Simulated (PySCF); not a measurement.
Gas-phase reaction: SiCl2 + i-Si4H10 + 4 Cl2 ⇌ 5 SiH2Cl2

Computed with PySCF and rigid-rotor harmonic-oscillator thermochemistry at 1 bar. † marks an energy on the PBE0/def2-TZVP geometry and frequencies; other levels use their own. MP2 and CCSD(T) freeze the core. 6-31G* has spherical d functions here. All species are closed-shell singlets. B3LYP is the form with VWN-RPA correlation. MP2 isn't extrapolated to the basis-set limit. CCSD(T) isn't extrapolated to the basis-set limit.

```csv
level,"ΔH°(298 K), kJ"
B3LYP/6-31G*,-1477
B3LYP/def2-TZVP†,___
CCSD(T)/def2-SVP†,___
HF/6-31G*,-1667
M06-2X/def2-TZVP†,-1566
MP2/def2-TZVPP†,-1653
PBE/def2-SVP,___
PBE0/def2-SVP†,-1533
PBE0/def2-TZVP,-1509
r2SCAN/def2-TZVP†,___
LDA/def2-TZVP†,-1467
```

Problem. Fill in the missing entries.

Solution. 
- B3LYP/def2-TZVP†, ΔH°(298 K), kJ: -1487
- CCSD(T)/def2-SVP†, ΔH°(298 K), kJ: -1542
- PBE/def2-SVP, ΔH°(298 K), kJ: -1436
- r2SCAN/def2-TZVP†, ΔH°(298 K), kJ: -1564
